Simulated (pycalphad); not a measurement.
CALPHAD calculation (pycalphad, COST 507 light-alloy database (1999)), 1 atm. These are 1990s assessments: newer ones move some temperatures and phases. Diffusion is slow at the low end, where real alloys seldom reach equilibrium.

Molar enthalpy of Cu-58.51Y (wt.%) in equilibrium (SER reference):

```csv
T (K),H (kJ/mol),phases
2000,45.60,LIQUID
1900,41.87,LIQUID
1800,38.15,LIQUID
1700,34.42,LIQUID
1600,30.70,LIQUID
1500,27.01,LIQUID
1400,23.33,LIQUID
1300,19.70,LIQUID
1250,17.92,LIQUID
1200,3.95,CUY + LIQUID
1100,0.55,CUY + LIQUID
1050,-1.13,CUY + HCP_A3
1000,-2.64,CUY + HCP_A3
900,-5.61,CUY + HCP_A3
800,-8.53,CUY + HCP_A3
700,-11.39,CUY + HCP_A3
600,-14.18,CUY + HCP_A3
500,-16.91,CUY + HCP_A3
```

Cooling from 1250 K to 1050 K, across the freezing range, releases 19.0 kJ/mol, or 250 J/g. The slope is 36 J/(mol K) in the liquid and 30 J/(mol K) just below the solidus, where it includes any heat of precipitation. Liquidus 1220 K, solidus 1070 K. Changes were sought between steps of 50 K, so a narrower field can be missed.

Database names, with the compositions (at.%) that they take in these runs: CUY: Cu 50 Y 50. HCP_A3 is hcp.
